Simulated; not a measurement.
# Na2H2SO (built on the sites of a database entry of NaHO): a soft mode frozen in

Wanted: the energy along a soft mode of Na2H2SO (built on the sites of a database entry of NaHO) and the structure at the end.

Method: DFT PBEsol, scalar-relativistic, plane waves, PAW.

The structure was built from a prototype and need not be the compound's stable phase.

## Step 1: The structure

It takes space group Amm2 (No. 38, orthorhombic). Conventional cell: a = 3.773 Å, b = 3.814 Å, c = 11.841 Å, α = 90.00°, β = 90.00°, γ = 90.00°. Nearest to Na lie 1 O at 2.23 Å and 4 S at 2.76 Å. Nearest to Na lie 6 H at 2.53 to 2.85 Å and 4 O at 2.68 Å and 1 S at 2.90 Å. Nearest to H lie 1 O at 0.98 Å. H has 1 S at 1.36 Å and 2 H at 2.01 Å and 2 O at 2.52 Å and 2 Na at 2.53 Å nearest. Nearest to S lie 3 H at 1.36 to 2.78 Å and 5 Na at 2.76 to 2.90 Å. Nearest to O lie 3 H at 0.98 to 2.52 Å and 5 Na at 2.23 to 2.68 Å. Farther neighbours and most contacts between anions are not listed.

Structure file:

```cif
data_structure
_symmetry_space_group_name_H-M 'Amm2'
_symmetry_Int_Tables_number 38
_cell_length_a 3.7726
_cell_length_b 3.8144
_cell_length_c 11.8405
_cell_angle_alpha 90.000
_cell_angle_beta 90.000
_cell_angle_gamma 90.000
_cell_volume 170.39
loop_
_atom_site_label
_atom_site_type_symbol
_atom_site_symmetry_multiplicity
_atom_site_Wyckoff_symbol
_atom_site_fract_x
_atom_site_fract_y
_atom_site_fract_z
_atom_site_occupancy
Na1 Na 2 b 0.50000 0.50000 0.18013 1
Na2 Na 2 a 0.00000 0.00000 0.36828 1
H1 H 2 b 0.50000 0.50000 0.45069 1
H2 H 2 a 0.00000 0.00000 0.00908 1
S1 S 2 a 0.00000 0.00000 0.12355 1
O1 O 2 b 0.50000 0.50000 0.36828 1
```

## Step 2: The dispersion

The cell comes from relaxations at this level that are not shown. Stability and thermal properties need the whole zone. Linear response on a 2×2×2 q mesh gives force constants as far as a supercell of that size would, and the tensors from the zone-centre run are typed in so that the long-range dipole term is interpolated apart.

The input, input.yaml:

```yaml
crystal:
  lattice:
    - [1.9071828163, -5.9202682505, 0.0]
    - [1.9071828163, 5.9202682505, 0.0]
    - [0.0, 0.0, 3.772592245]
  atoms:
    - { symbol: Na, position: [0.3198702215, 0.6801297785, 0.25] }
    - { symbol: Na, position: [0.6317228143, 0.3682771857, 0.75] }
    - { symbol: H, position: [0.0493096067, 0.9506903933, 0.25] }
    - { symbol: H, position: [0.9909204428, 0.0090795572, 0.75] }
    - { symbol: S, position: [0.8764542679, 0.1235457321, 0.75] }
    - { symbol: O, position: [0.1317226467, 0.8682773533, 0.25] }
kpoints:
  mp_grid: { grid: [6, 6, 6] }
hamiltonian:
  xc: pbesol
scf:
  occupations: { method: fixed }
output:
  eigenvalues: true
phonons:
  method: dfpt
  qmesh: [2, 2, 2]
  temperatures: { t_max: 1000, t_step: 50 }
  qpath:
    path:
      - [[0.0, 0.0, 0.0], [-0.5, 0.5, 0.0], [-0.7240557, 0.2759443, 0.0]]
      - [[-0.2759443, -0.2759443, 0.0], [0.0, 0.0, 0.0], [0.0, 0.0, -0.5], [-0.2759443, -0.2759443, -0.5]]
      - [[-0.7240557, 0.2759443, -0.5], [-0.5, 0.5, -0.5], [-0.5, 0.5, 0.0]]
      - [[0.0, 0.0, 0.0], [-0.5, 0.0, 0.0], [-0.5, 0.0, -0.5], [0.0, 0.0, -0.5], [-0.5, 0.5, -0.5]]
    npoints: 10
  non_analytic_term:
    high_frequency_dielectric_tensor: [[2.8888, 0.0, 0.0], [0.0, 2.802, 0.0], [0.0, 0.0, 3.117]]
    born_effective_charges:
      - { species: Na, tensor: [[1.0585, 0.0, 0.0], [0.0, 0.9631, 0.0], [0.0, 0.0, 1.04]] }
      - { species: Na, tensor: [[1.1236, 0.0, 0.0], [0.0, 1.3071, 0.0], [0.0, 0.0, 1.0266]] }
      - { species: H, tensor: [[0.1482, 0.0, 0.0], [0.0, 0.2224, 0.0], [0.0, 0.0, 0.4872]] }
      - { species: H, tensor: [[0.0465, 0.0, 0.0], [0.0, 0.2066, 0.0], [0.0, 0.0, 0.293]] }
      - { species: S, tensor: [[-1.1288, 0.0, 0.0], [0.0, -1.1133, 0.0], [0.0, 0.0, -1.2504]] }
      - { species: O, tensor: [[-1.248, 0.0, 0.0], [0.0, -1.5859, 0.0], [0.0, 0.0, -1.5965]] }
    source: "zone-centre run at this cell"
```

Command:

```console
$ dft run input.yaml --threads 8 --pin off --max-ram 14336MiB --backend cpu --events-out ev --progress --plain --runs-dir out
```

Numbers of over 12 decimals in the logs are rounded to 6 here.

Log:

```text
Warning: phonons: the dynamical matrix that this run interpolates holds no multipole term above the dipole-dipole one, and a site of this crystal is no centre of inversion, so its interpolated transverse optical and acoustic branches and sound speeds can stay off near Gamma, and the density of states and the thermodynamics with them. What a run solves at a wave vector of phonons.qpoints, Gamma apart, where the deck admits one, is free of this, and under fd what a larger phonons.supercell samples
Engine: dft, aarch64-unknown-linux-gnu
Pseudopotentials: kind: paw
Pseudopotential: Na, paw, valence charge 9, recommended cutoff 420 eV (normal), Na.paw
Pseudopotential: H, paw, valence charge 1, recommended cutoff 420 eV (normal), H.paw
Pseudopotential: S, paw, valence charge 6, recommended cutoff 420 eV (normal), S.paw
Pseudopotential: O, paw, valence charge 6, recommended cutoff 420 eV (normal), O.paw
Functional definition: PBEsol
  exchange = pbesol_x
  correlation = pbesol_c
Crystal: 6 atoms, lattice volume = 85.193 Å³
Basis set: ecut = 420 eV, 1673 PW (Γ), exchange–correlation on 90×90×60 points (8 copies of the dense FFT grid, shifted against one another)
Bands: 22, of which v1, the nominal top of the filled ones, is band 16 counted from 1 (15 counted from 0)
Symmetry: 4 space group operations
k-points: 52 of 216 (time reversal used)
Non-local potential: Na, projectors of the file, l = 0: 3, l = 1: 2, l = 2: 1
Non-local potential: H, projectors of the file, l = 0: 2, l = 1: 1
Non-local potential: S, projectors of the file, l = 0: 2, l = 1: 2, l = 2: 2
Non-local potential: O, projectors of the file, l = 0: 2, l = 1: 2, l = 2: 1
PAW form: soft (Blöchl's): semilocal exchange-correlation on the pseudo side does not see the compensation charge
PAW frozen core: Na, regenerated for the run's functional, and the local potential with it (the file was generated under x = pbe(κ = 0.804, μ = 0.219515), c = pbe(β = 0.066725))
PAW frozen core: S, regenerated for the run's functional, and the local potential with it (the file was generated under x = pbe(κ = 0.804, μ = 0.219515), c = pbe(β = 0.066725))
PAW frozen core: O, regenerated for the run's functional, and the local potential with it (the file was generated under x = pbe(κ = 0.804, μ = 0.219515), c = pbe(β = 0.066725))
PAW one-centre angular grid: Na, 110 points (default); XC on 64 Gauss nodes
PAW one-centre angular grid: H, 110 points (default); XC on 64 Gauss nodes
PAW one-centre angular grid: S, 110 points (default); XC on 64 Gauss nodes
PAW one-centre angular grid: O, 110 points (default); XC on 64 Gauss nodes
Initial density: superposition of atomic densities (neutral atoms: chi_scale 0, normalization atom), corrected by the library's trained network
Initial wavefunctions: pseudopotential atomic-orbital guess
Functional: x = pbesol(κ = 0.804, μ = 0.123457), c = pbesol(β = 0.046)
SCF iter   1: F=—  HF=-4431.927280 eV  |F-HF|=—  |Δ(HF+E_count)|=         —  Δρ=8.36e-3  dr2=5.37e-2  ethr=1.77e-3  ⟨swp⟩=4.9  Hψ=4756  notcnv=0  defer=203
preconditioner: auto → Resta (q_TF=auto, 2.317 Å⁻¹)  ε∞=3.0  [insulator: Δε(μ)=2.247 eV  Ē_g=10.542 eV  n_scr=18 (ndim 8)  ℏωp=15.1 eV  f_vac=0.067  ε∞_Penn≈3.0]
SCF iter   2: F=—  HF=-4431.913874 eV  |F-HF|=—  |Δ(HF+E_count)|=   1.34e-2  Δρ=3.61e-3  dr2=7.70e-3  ethr=1.68e-4  ⟨swp⟩=2.0  Hψ=2080  notcnv=0  defer=208
SCF iter   3: F=—  HF=-4431.912287 eV  |F-HF|=—  |Δ(HF+E_count)|=   1.59e-3  Δρ=1.36e-3  dr2=1.80e-3  ethr=2.41e-5  ⟨swp⟩=2.0  Hψ=1587  notcnv=0  defer=208
SCF iter   4: F=—  HF=-4431.911967 eV  |F-HF|=—  |Δ(HF+E_count)|=   3.21e-4  Δρ=4.23e-4  dr2=2.40e-4  ethr=5.62e-6  ⟨swp⟩=2.3  Hψ=1454  notcnv=0  defer=208
SCF iter   5: F=—  HF=-4431.911930 eV  |F-HF|=—  |Δ(HF+E_count)|=   3.62e-5  Δρ=8.22e-5  dr2=1.83e-5  ethr=7.50e-7  ⟨swp⟩=2.6  Hψ=1683  notcnv=0  defer=120
SCF iter   6: F=—  HF=-4431.911932 eV  |F-HF|=—  |Δ(HF+E_count)|=   1.24e-6  Δρ=1.99e-5  dr2=3.94e-7  ethr=5.73e-8  ⟨swp⟩=2.1  Hψ=1434  notcnv=0  defer=77
SCF iter   7: F=—  HF=-4431.911933 eV  |F-HF|=—  |Δ(HF+E_count)|=   1.22e-6  Δρ=4.93e-6  dr2=2.46e-8  ethr=1.23e-9  ⟨swp⟩=2.0  Hψ=1792  notcnv=0  defer=77
SCF iter   8: F=—  HF=-4431.911933 eV  |F-HF|=—  |Δ(HF+E_count)|=   3.15e-8  Δρ=1.26e-6  dr2=1.75e-9  ethr=7.70e-11  ⟨swp⟩=2.3  Hψ=1797  notcnv=0  defer=77
SCF iter   9: F=—  HF=-4431.911933 eV  |F-HF|=—  |Δ(HF+E_count)|=   1.76e-9  Δρ=4.15e-7  dr2=2.24e-10  ethr=5.48e-12  ⟨swp⟩=3.0  Hψ=2099  notcnv=0  defer=77
SCF iter  10: F=—  HF=-4431.911933 eV  |F-HF|=—  |Δ(HF+E_count)|=  2.06e-10  Δρ=1.15e-7  dr2=1.41e-11  ethr=1.00e-12  ⟨swp⟩=3.0  Hψ=1891  notcnv=0  defer=77
SCF iter  11: F=-4431.911933 eV  HF=-4431.911933 eV  |F-HF|=0.00e0  |Δ(HF+E_count)|=  1.09e-11  Δρ=5.58e-8  dr2=1.88e-12  ethr=1.00e-12  ⟨swp⟩=10.8  Hψ=6275  notcnv=0
SCF 1 converged in 11 iterations: F = -4431.911933 eV  dr2 = 1.88e-12
  greatest PAW one-centre occupation: 0.999 electrons in one spin orbital (limit 2), on the Na atom at site 0 (counted from 0), in its partial waves of l = 0
NSCF: frozen V_eff on 52 k-points
NSCF: frozen V_eff on 52 k-points
DFPT response loops at q = (0, 0, 0) (fractional): preconditioner auto → Resta (q_TF=auto, 2.317 Å⁻¹)  ε∞=5.2 (no band partly filled); β = 1.00, the filter's whole step (`scf.mixing.beta` (0.50) is not read by the response loops at its default; to damp them type it under 1.00, their step now; it binds the ground state too); Broyden in place of MSR1
NSCF: frozen V_eff on 104 k-points
DFPT response loops at q = (0, 0, -0.5) (fractional): mixed as the last ones told, above
NSCF: frozen V_eff on 160 k-points
DFPT response loops at q = (0, -0.5, 0) (fractional): mixed as the last ones told, above
NSCF: frozen V_eff on 160 k-points
DFPT response loops at q = (0, -0.5, -0.5) (fractional): mixed as the last ones told, above
NSCF: frozen V_eff on 104 k-points
DFPT response loops at q = (-0.5, -0.5, 0) (fractional): mixed as the last ones told, above
NSCF: frozen V_eff on 104 k-points
DFPT response loops at q = (-0.5, -0.5, -0.5) (fractional): mixed as the last ones told, above
SCF converged after 11 iterations
Free energy (F): -4431.911933 eV
Harris-Foulkes:  -4431.911933 eV  (|F-HF|=0.00e0)
Internal energy: -4431.911933 eV  (E = F + TS)
E sigma→0 (E₀):  -4431.911933 eV
Fermi energy:    2.358686 eV
--- Per-component energies (eV) ---
  E_band       = -481.651756
  E_kinetic    = 551.384008
  E_local      = -3255.559614  (includes V_loc(G=0)·N_el)
  E_nonlocal   = 312.016021
  E_hartree    = 1167.086257
  E_xc         = -264.085793
  E_vxc        = -303.921811  (∫ρ·V_xc dr)
  E_paw        = -1244.389698  (= ΣΔE_a)
  E_vpaw       = -119.742905  (= ΣTr[D̂ρ^β])
  E_aug_tail   = 0.000017  (compensation charges beyond the density's cutoff)
  E_ewald      = -1698.569758
  E_core_change = 0.206625  (= ΣΔE_core)
  E_smearing   = -0.000000  (= −TS)
  E_closure    = -0.000000  (closes the sum)
  Σ components = -4431.911933   (vs F -4431.911933, Δ=0.00e0)
--- Band table (eV; the first three rows and the last of 52) ---
  k-point 0: bands = [... 12 lower, 1.1106, 1.2103, 2.0940, 2.2816, 4.5656, 6.7394, 9.1264, 10.3273, ... 2 higher]
  k-point 1: bands = [... 12 lower, 0.8379, 1.2211, 1.5123, 2.1353, 5.1489, 7.2314, 9.6036, 9.9963, ... 2 higher]
  k-point 2: bands = [... 12 lower, 0.3243, 0.5046, 1.2425, 2.2213, 6.2374, 7.7480, 9.1189, 9.5982, ... 2 higher]
  k-point 51: bands = [... 12 lower, 0.2601, 0.7480, 1.2529, 2.2643, 6.4989, 7.0325, 8.8833, 9.8145, ... 2 higher]
--- Phonons (Γ-DFPT): 18 representative perturbations + reference (Σ response iterations 64) ---
  ASR residual: 1.258e-3 → 0.000e0 eV/Å²; symmetrization residual: 1.284e-6 eV/Å²
  ASR residual per site (eV/Å²): 1.26e-3 3.00e-4 2.16e-5 5.66e-6 1.09e-4 9.66e-4
  Γ frequencies (cm⁻¹): -416.48 -93.37 -59.68 -54.31 0.00 0.00 0.00 76.85 138.70 204.24 230.98 231.51 300.42 344.48 578.58 701.63 2565.87 3627.97
--- Phonons (arbitrary-q DFPT): 6 irreducible q on the 2×2×2 mesh ---
  q = [0.0000, 0.0000, 0.0000] (star 1, of the zone-centre solve; hermiticity 5.13e-8, symmetrization 6.62e-15): -416.48 -93.37 -59.68 -54.31 -0.00 0.00 0.00 76.85 138.70 204.24 230.98 231.51 300.42 344.48 578.58 701.63 2565.87 3627.97
  q = [0.0000, 0.0000, -0.5000] (star 1, 18 solved perturbations on 52 of 216 k-point pairs; hermiticity 4.64e-8, symmetrization 9.67e-14): -131.66 -84.07 -66.13 101.11 118.70 126.22 152.95 180.94 185.27 186.75 235.23 246.12 304.93 365.90 560.44 646.73 2557.96 3624.07
  q = [0.0000, -0.5000, 0.0000] (star 2, 18 solved perturbations on 80 of 216 k-point pairs; hermiticity 4.06e-8, symmetrization 4.13e-14): -415.27 -49.74 34.74 57.09 104.97 122.47 138.78 158.45 177.92 183.86 202.50 240.37 295.22 387.31 640.27 689.40 2563.55 3626.05
  q = [0.0000, -0.5000, -0.5000] (star 2, 18 solved perturbations on 80 of 216 k-point pairs; hermiticity 5.35e-8, symmetrization 1.02e-14): -77.41 -62.16 -52.95 71.11 100.46 118.05 129.93 135.78 188.52 211.33 258.96 261.66 290.13 414.74 603.53 639.23 2556.00 3622.96
  q = [-0.5000, -0.5000, 0.0000] (star 1, 18 solved perturbations on 52 of 216 k-point pairs; hermiticity 4.23e-8, symmetrization 1.04e-13): -404.40 -74.97 -61.25 -57.13 50.89 72.77 77.36 88.09 159.95 199.73 226.89 231.15 317.64 358.94 590.62 688.09 2567.93 3630.55
  q = [-0.5000, -0.5000, -0.5000] (star 1, 18 solved perturbations on 52 of 216 k-point pairs; hermiticity 4.68e-8, symmetrization 1.11e-13): -119.71 -65.65 21.84 80.43 108.93 113.40 125.13 185.96 194.75 210.55 228.77 267.81 345.93 354.75 557.85 674.59 2557.46 3624.03
  sum rule: each row above includes the acoustic sum rule's correction from the zone centre's row sums; it moved no ω² by more than (4.05 cm⁻¹)²
  mesh force constants: q→R imaginary residual 8.36e-19; ASR residual 1.258e-3 → 0.000e0 eV/Å²; symmetrization residual 4.974e-14 eV/Å²
  interpolated dispersion: 115 rows × 18 modes
  density of states and harmonic sums: on the 18×18×16 q-mesh, interpolated from the force constants of a 2×2×2 supercell (with the dipole–dipole term of supplied tensors)
  largest difference from the sums on the solved wave vectors: F 9.75e-2 eV, S 1.42e-4 and C_V 4.47e-5 eV/K
  zero-point energy: 0.591178 eV/cell   skipped modes (ω ≤ 0): 2232, of them read as no rigid motion or as one in doubt: 2229 (2.731e0 modes/cell left out, lowest -417.06 cm⁻¹)   left out of the sums: 1.52e-1 of the cell's modes: C_V's classical limit lies that fraction below 3 k_B per atom; for a crystal, a wire or a layer, F and S can be off by more, and a phonons.interpolated_qmesh denser along its periods is the remedy for the sampling
```

The job ended after 3.5 min (8 threads of Arm Neoverse V1, shared host; peak memory 0.85 GiB; 27 min of CPU time).

Numbers from this step:

* gap on the k-mesh: 2.207 eV
* volume per atom: 14.20 Å³
* sum-rule residual before enforcement: 0.001258 eV/Å²
* lowest frequency on the path: -417.1 cm⁻¹
* point group: mm2
* highest frequency on the path or at a solved wavevector: 3631 cm⁻¹
* highest optical mode at the zone centre (no LO-TO term): 3628 cm⁻¹
* lowest optical zone-centre mode: -416.5 cm⁻¹
* lowest mode on the q mesh (acoustic modes at Γ apart): -416.5 cm⁻¹

Frequencies (cm⁻¹) solved at each irreducible wavevector; negative means imaginary. Frequencies by wavevector, by row:

```
q in reciprocal lattice units  star  mode 1  mode 2  mode 3  mode 4  mode 16  mode 17  mode 18
                        0 0 0     1  -416.5   -93.4   -59.7   -54.3    701.6     2566     3628
                     0 0 -0.5     1  -131.7   -84.1   -66.1   101.1    646.7     2558     3624
                     0 -0.5 0     2  -415.3   -49.7    34.7    57.1    689.4     2564     3626
                  0 -0.5 -0.5     2   -77.4   -62.2     -53    71.1    639.2     2556     3623
                  -0.5 -0.5 0     1  -404.4     -75   -61.2   -57.1    688.1     2568     3631
               -0.5 -0.5 -0.5     1  -119.7   -65.7    21.8    80.4    674.6     2558     3624
```

Interpolated from a 2×2×2 q mesh, rough between the solved points, with the LO-TO term (at Γ the limit along the path; where Γ stands inside the path, tables give the limit on arrival). Phonon branches along the path, in cm⁻¹:

```
     point  branch 1  branch 2  branch 3  branch 4  branch 15  branch 16  branch 17  branch 18
         Γ      -416       -93       -60       -54        579        702       2568       3631
   halfway      -411       -86       -61       -57        585        695       2568       3631
         Y      -404       -75       -61       -57        591        688       2568       3630
   halfway      -408       -58        43        62        614        687       2566       3628
        C0      -414       -51        39        66        640        688       2564       3626
jump to Σ0      -414       -51        39        66        640        688       2564       3626
   halfway      -417       -55        36        39        616        696       2564       3627
         Γ      -416       -93       -60         0        584        702       2566       3628
   halfway      -270       -87       -59        67        570        688       2562       3626
         Z      -132       -84       -66       101        560        647       2558       3624
   halfway      -122       -62        43        81        587        638       2557       3623
        A0       -90       -63        17        71        602        642       2556       3623
jump to E0       -90       -63        17        71        602        642       2556       3623
   halfway      -118       -50        53        73        577        662       2557       3624
         T      -120       -66        22        80        558        675       2558       3624
   halfway      -264       -62       -36        76        576        687       2562       3627
         Y      -404       -75       -61       -57        591        688       2568       3630
 jump to Γ      -416       -93       -60         0        584        702       2566       3628
   halfway      -416       -56       -15        43        612        696       2565       3627
         S      -415       -50        35        57        640        689       2564       3626
   halfway      -299       -48        14        79        622        670       2560       3624
         R       -77       -62       -53        71        604        639       2556       3623
   halfway      -123       -62        47        82        583        642       2557       3624
         Z      -132       -84       -66       101        560        647       2558       3624
   halfway      -125       -66       -60        92        559        661       2558       3624
         T      -120       -66        22        80        558        675       2558       3624
```

Symmetry leaves 6 wavevectors to solve. The lowest mode among them, the acoustic zeros apart, lies at Γ and is imaginary, 416.5i cm⁻¹, so the energy falls along it.

## Step 3: The mode frozen in, largest atomic shift 0 Å

The mode followed lies at Γ with frequency 416.5i cm⁻¹, the softest among the wavevectors solved. At small amplitude the distorted cell has space group no. 8 by a symmetry search on the positions. The undistorted cell that holds it gives the zero of energy on the same k mesh.

input.yaml, the sections that differ from step 2:

```yaml
scf:
  occupations: { method: gaussian, width: 0.02 }
output:
  forces: true
  stress: true
  eigenvalues: true
# crystal, kpoints, hamiltonian: as in step 2
# phonons: removed
```

Log:

```text
[...]
Crystal: 6 atoms, lattice volume = 85.193 Å³
Basis set: ecut = 420 eV, 1673 PW (Γ), exchange–correlation on 90×90×54 points (8 copies of the dense FFT grid, shifted against one another)
Bands: 22, of which v1, the nominal top of the filled ones, is band 16 counted from 1 (15 counted from 0)
Symmetry: 4 space group operations
[...]
k-points: 52 of 216 (time reversal used)
[...]
k-point 0: bands = [... 12 lower, 1.1105, 1.2102, 2.0940, 2.2816, 4.5656, 6.7395, 9.1264, 10.3273, ... 1 higher]
  k-point 1: bands = [... 12 lower, 0.8379, 1.2211, 1.5123, 2.1353, 5.1489, 7.2316, 9.6036, 9.9963, ... 1 higher]
  k-point 2: bands = [... 12 lower, 0.3243, 0.5046, 1.2425, 2.2213, 6.2374, 7.7481, 9.1189, 9.5982, ... 1 higher]
  k-point 51: bands = [... 12 lower, 0.2601, 0.7480, 1.2529, 2.2643, 6.4989, 7.0325, 8.8833, 9.8144, ... 1 higher]
[key lines of the parts left out:]
SCF converged after 7 iterations
Free energy (F): -4431.911933 eV
Fermi energy:    3.462295 eV
P = ⅓ Tr σ = -0.0002 GPa (-0.002 kbar)
```

It took 1.5 s on 8 threads; peak memory 0.52 GiB; 10 s of CPU time.

This step gave:

```yaml
pressure: -2.32e-4 GPa
energy_from_the_undistorted_cell: 0 meV/atom
```

At this level the gap is 2.21 eV on the k-mesh of the self-consistent run, which can miss the band edges.

(Continued in part 2 of 3.)

[Logs are printed without paths, hosts, clocks, repeated set-up lines and the standing remarks that a program may print on its own settings, such as how far it seeks lower states.]

[Hosts, paths, dates, database ids (printed as entryN), source tags and the programs' standing remarks are cut or masked in the printed files.]
